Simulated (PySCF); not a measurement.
Gas-phase reaction: 2 GaCl₂ + 5 H₂ ⇌ 2 GaH₃ + 4 HCl

Energies from PySCF (xtb for GFN2), thermal terms from the rigid-rotor harmonic-oscillator model, ideal gas at 1 bar. † marks an energy on the PBE0/def2-TZVP geometry and frequencies; other levels use their own. MP2 freezes the core. 6-31G* has spherical d functions here. Open shells (unrestricted): GaCl₂ (multiplicity 2); the rest are closed-shell singlets. GFN2 has no spin-polarisation term. Ga: all electrons, no relativistic terms. GaCl₂, GaH₃: computed as isolated molecules; such fragments, hydroxides, amides, oligomers or adducts are transient or little studied in the gas. MP2 isn't extrapolated to the basis-set limit; its ΔH°(298 K) is 218.4 kJ in def2-SVP and 227.7 kJ in def2-TZVPP. The harmonic model lacks anharmonicity and excited electronic states, which grow with temperature; levels with a mode under 35 cm⁻¹ are left out. Soft modes under 120 cm⁻¹ make the harmonic entropy rough for GaCl₂.

ΔH° and ΔS° at 298 K: GFN2-xTB 382 kJ, -85 J/K; HF/6-31G* 265 kJ, -71 J/K; HF/def2-TZVP† 259 kJ, -73 J/K; MP2/def2-TZVPP† 228 kJ, -73 J/K.

With the heat capacities included, give log10 K (1 bar) at 600, 1000, 1200, 1800, 2000 K from GFN2-xTB, HF/6-31G*, HF/def2-TZVP†, MP2/def2-TZVPP†.


```tsv
T (K)	GFN2-xTB	HF/6-31G*	HF/def2-TZVP†	MP2/def2-TZVPP†
600	-38.1	-27.2	-26.8	-24.1
1000	-25.2	-18.5	-18.3	-16.7
1200	-21.9	-16.4	-16.2	-14.9
1800	-16.5	-12.8	-12.6	-11.7
2000	-15.4	-12.0	-11.9	-11.1
```
